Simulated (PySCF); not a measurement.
CF$_{3}$I, charge -1, doublet, at the geometry of the source list (a state made from the parent by changing its charge; the spin is typed, not shown lowest) (all electrons, no relativity) (in this run its highest filled SCF level lies above zero, so its values depend strongly on the basis, on diffuse functions most of all); B3LYP5/STO-3G (PySCF).

The PySCF input:
```python
from pyscf import gto, scf, dft

mol = gto.M(
    atom='''
F    -0.627000    1.209400   -0.234200
C    -0.153100   -0.002500   -0.006600
F    -0.659100   -0.440200    1.132400
F    -0.562700   -0.798900   -0.977500
I     2.001800    0.032300    0.086000
''',
    basis='sto-3g',
    charge=-1,
    spin=1,
    verbose=5,
)

mf = dft.UKS(mol)
mf.xc = 'b3lyp5'
mf.kernel()
mf.analyze()
```

What the program printed (banner, timings and long lists left out):

```
PySCF version 2.14.0

[INPUT] verbose = 5
[INPUT] max_memory = 4000
[INPUT] num. atoms = 5
[INPUT] num. electrons = 87
[INPUT] charge = -1
[INPUT] spin (= nelec alpha-beta = 2S) = 1
[INPUT] symmetry False subgroup None
[INPUT] Mole.unit = angstrom
[INPUT] Symbol           X                Y                Z      unit          X                Y                Z       unit  Magmom
[...]
[INPUT] ---------------- BASIS SET ----------------
[INPUT] l, kappa, [nprim/nctr], expnt,             c_1 c_2 ...
[INPUT] C
[...]
                                13.045096         0.53532814
                                3.5305122         0.44463454
[...]
                                0.6834831         0.39951283
                                0.2222899         0.70011547
[...]
                                0.6834831         0.60768372
                                0.2222899         0.39195739
[INPUT] F
[...]
                                30.360812         0.53532814
                                8.2168207         0.44463454
[...]
                                1.5022812         0.39951283
                                0.4885885         0.70011547
[...]
                                1.5022812         0.60768372
                                0.4885885         0.39195739
[INPUT] I
[...]
                                1099.316231       0.5353281423
                                297.5178737       0.4446345422
[...]
                                124.0289171       0.3995128261
                                40.33805328       0.7001154689
[...]
                                21.21274175       0.2175436044
                                8.184535234       0.9166769611
[...]
                                2.841021154       0.0576109534
                                1.250624506       1.115578745
[...]
                                0.4253857892      -0.1972567438
                                0.1879003836      1.375495512
[...]
                                124.0289171       0.6076837186
                                40.33805328       0.3919573931
[...]
                                21.21274175       0.5777664691
                                8.184535234       0.4846460366
[...]
                                2.841021154       0.5852047641
                                1.250624506       0.543944204
[...]
                                0.4253857892      0.629032369
                                0.1879003836      0.6662832743
[...]
[...]
converged SCF energy = -7185.0599242455  <S^2> = 0.75056733  2S+1 = 2.0005672
Total Energy =                       -7185.059924245495495
[...]
spin_pop of  0 F 2s        0.00114
spin_pop of  0 F 2px       0.03575
spin_pop of  0 F 2py      -0.00931
spin_pop of  0 F 2pz      -0.00184
spin_pop of  1 C 1s        0.00003
spin_pop of  1 C 2s        0.16979
spin_pop of  1 C 2px       0.35932
spin_pop of  1 C 2py       0.01217
spin_pop of  1 C 2pz       0.01272
spin_pop of  2 F 1s        0.00000
spin_pop of  2 F 2s        0.00114
spin_pop of  2 F 2px       0.03588
spin_pop of  2 F 2py      -0.00262
spin_pop of  2 F 2pz      -0.00866
spin_pop of  3 F 1s        0.00000
spin_pop of  3 F 2s        0.00114
spin_pop of  3 F 2px       0.03548
spin_pop of  3 F 2py      -0.00481
spin_pop of  3 F 2pz      -0.00605
spin_pop of  4 I 1s        0.00000
spin_pop of  4 I 2s        0.00000
spin_pop of  4 I 3s        0.00002
spin_pop of  4 I 4s        0.00001
spin_pop of  4 I 5s        0.04250
spin_pop of  4 I 2px       0.00000
spin_pop of  4 I 2py      -0.00000
spin_pop of  4 I 2pz       0.00000
spin_pop of  4 I 3px       0.00002
spin_pop of  4 I 3py      -0.00000
spin_pop of  4 I 3pz       0.00000
spin_pop of  4 I 4px       0.00015
spin_pop of  4 I 4py      -0.00000
spin_pop of  4 I 4pz       0.00000
spin_pop of  4 I 5px       0.32492
spin_pop of  4 I 5py      -0.00013
spin_pop of  4 I 5pz       0.00039
spin_pop of  4 I 3dxy      0.00000
spin_pop of  4 I 3dyz      0.00000
spin_pop of  4 I 3dz^2     0.00000
spin_pop of  4 I 3dxz      0.00000
spin_pop of  4 I 3dx2-y2    0.00000
spin_pop of  4 I 4dxy      0.00000
spin_pop of  4 I 4dyz      0.00000
spin_pop of  4 I 4dz^2     0.00021
spin_pop of  4 I 4dxz      0.00000
spin_pop of  4 I 4dx2-y2    0.00064
 ** Mulliken Spin Density (per atom)  **
spin density of  0 F =      0.02574
spin density of  1 C =      0.55403
spin density of  2 F =      0.02574
spin density of  3 F =      0.02575
spin density of  4 I =      0.36874
 ** Mulliken pop alpha/beta on meta-lowdin orthogonal AOs **
 ** Mulliken pop       alpha | beta **
In total            44.00000 | 43.00000
 ** Mulliken atomic charges   ( Nelec_alpha | Nelec_beta ) **
charge of  0F =     -0.14074  (     4.58324      4.55750 )
charge of  1C =      0.02260  (     3.26571      2.71168 )
charge of  2F =     -0.14072  (     4.58323      4.55749 )
charge of  3F =     -0.14065  (     4.58320      4.55745 )
charge of  4I =     -0.60048  (    26.98461     26.61587 )

WARN: System has nonzero charge -1; the dipole moment is origin-dependent.
Location of origin: [0. 0. 0.]

Dipole moment(X, Y, Z, Debye): -5.97099, -0.09685, -0.25691
```
